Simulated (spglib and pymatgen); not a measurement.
# LaNi in Cmcm

```cif
data_La4Ni4
_chemical_formula_sum 'La4 Ni4'
_space_group_name_H-M_alt 'Cmcm'
_space_group_IT_number 63
_space_group_name_Hall '-C 2c 2'
_cell_length_a 3.80996
_cell_length_b 10.90427
_cell_length_c 4.36346
_cell_angle_alpha 90.000
_cell_angle_beta 90.000
_cell_angle_gamma 90.000
loop_
_atom_site_label
_atom_site_type_symbol
_atom_site_symmetry_multiplicity
_atom_site_Wyckoff_symbol
_atom_site_fract_x
_atom_site_fract_y
_atom_site_fract_z
_atom_site_occupancy
La1 La 4 c 0.00000 0.13346 0.75000 1
Ni1 Ni 4 c 0.00000 0.57280 0.25000 1
```

Question: How many optical modes are there at Γ, of which symmetry, and which show in IR and Raman spectra?

Answer: Point group mmm, 4 atoms in the primitive cell, 12 modes. Γ = 2Ag + 2B1g + 2B3g + 2B1u + 2B2u + 2B3u. Acoustic: B1u + B2u + B3u. IR active: B1u + B2u + B3u. Raman active: 2Ag + 2B1g + 2B3g. Silent: none. (Labels as in phonopy's character tables, standard setting.)

The structure is the DFT-relaxed one (GGA, GGA+U or r2SCAN) of Materials Project entry mp-1064719. By spglib and pymatgen, symprec 0.01 Å.
